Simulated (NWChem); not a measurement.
|  | SMILES | formula | geometry optimised at |
|---|---|---|---|
| A | [OH][Ti]([OH])([Cl])[Cl] | TiH2O2Cl2 | PBE-D3(BJ)/def2-SVP |
| B | N[SiH3] | SiNH5 | B3LYP/6-31G* (spherical d) |
| C | B[SeH] | BH3Se | PBE-D3(BJ)/def2-SVP |
| D | [Si@H](F)(Cl)OC#N | CHClFNOSi | PBE0/def2-SVP |

**Question.** Rank by dipole moment, lowest first, as NWChem gives it at PBE0/3-21G. Flexible species stand in one conformer each, which need not be the lowest.

**Answer.** C (0.88 D), B (1.58 D), D (3.12 D), A (6.69 D)
